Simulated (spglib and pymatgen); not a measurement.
Hg3(ClO)2: one structure

Hg$_{3}$(ClO)$_{2}$: monoclinic, a = 6.4858 Å, b = 7.1041 Å, c = 6.9579 Å, α = 90.00°, β = 113.75°, γ = 90.00°.

Question: Give the spacings of the planes (110) and (-1 -2 3) and the angle between them.

Answer: d(110) = 4.555 Å, d(-1 -2 3) = 1.940 Å, angle between normals 108.6°; both lie in the zone [3 -3 -1].

Question: Give the spacings of the planes (123) and (2 -2 1) and the angle between them.

Answer: d(123) = 1.594 Å, d(2 -2 1) = 1.961 Å, angle between normals 66.8°; both lie in the zone [8 5 -6].

Question: Give the spacings of the planes (-2 -1 3) and (-1 3 0) and the angle between them.

Answer: d(-2 -1 3) = 2.097 Å, d(-1 3 0) = 2.200 Å, angle between normals 99.2°; both lie in the zone [-9 -3 -7].

Coordinates from mp-22999 of the Materials Project (computed, not measured). By spglib and pymatgen, symprec 0.01 Å.
